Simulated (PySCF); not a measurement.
Gas-phase reaction: 4 SnO + 2 ClO = 3 SnO2 + SnCl2

Method: PySCF energies (xtb for GFN2) plus ideal-gas RRHO corrections (1 bar). † marks an energy on the PBE0/def2-TZVP geometry and frequencies; other levels use their own. Open shells (unrestricted): ClO (multiplicity 2, electronic degeneracy 4); the rest are closed-shell singlets. GFN2 has no spin-polarisation term. Spin-orbit splitting is ignored; it lowers the true energy and changes the entropy of ClO. Sn: scalar-relativistic def2 core potential, no spin-orbit coupling. SnO2: computed as isolated molecules; such fragments, hydroxides, amides, oligomers or adducts are transient or little studied in the gas. The harmonic model lacks anharmonicity and excited electronic states, which grow with temperature; levels with a mode under 35 cm⁻¹ are left out. Soft modes under 120 cm⁻¹ make the harmonic entropy rough for SnCl2.

ΔH° and ΔS° at 298 K: BLYP/def2-TZVP† -352 kJ, -307 J/K; GFN2-xTB -436 kJ, -277 J/K; M06-2X/def2-TZVP† -464 kJ, -307 J/K.

Task: With the heat capacities included, give log10 K (1 bar) at 600, 1000, 1200, 1600, 2000 K from BLYP/def2-TZVP†, GFN2-xTB, M06-2X/def2-TZVP†.

Result: 
```
T (K)  BLYP/def2-TZVP†  GFN2-xTB  M06-2X/def2-TZVP†
-----  ---------------  --------  -----------------
600               14.8      23.7               24.6
1000               2.8       8.8                8.7
1200              -0.1       5.2                4.8
1600              -3.7       0.7                0.0
2000              -5.8      -2.0               -2.9
```
